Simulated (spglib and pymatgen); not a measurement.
## CePt in Cmcm

Space group Cmcm (No. 63); a = 3.9149 Å, b = 11.1846 Å, c = 4.4137 Å, α = β = γ = 90.00°

```csv
atom,site,symmetry,x,y,z
Ce,4c,m2m,0.0000,0.1367,0.2500
Pt,4c,m2m,0.0000,0.4083,0.2500
```

**Question.** Expand the sites to the full conventional cell.

**Answer.** 8 atoms, in fractional coordinates:

```
atom       x       y       z
----  ------  ------  ------
Ce    0.0000  0.1367  0.2500
Ce    0.0000  0.8633  0.7500
Ce    0.5000  0.3633  0.7500
Ce    0.5000  0.6367  0.2500
Pt    0.0000  0.4083  0.2500
Pt    0.0000  0.5917  0.7500
Pt    0.5000  0.0917  0.7500
Pt    0.5000  0.9083  0.2500
```

Structure: Materials Project mp-21245, relaxed with DFT. By spglib and pymatgen, symprec 0.01 Å.
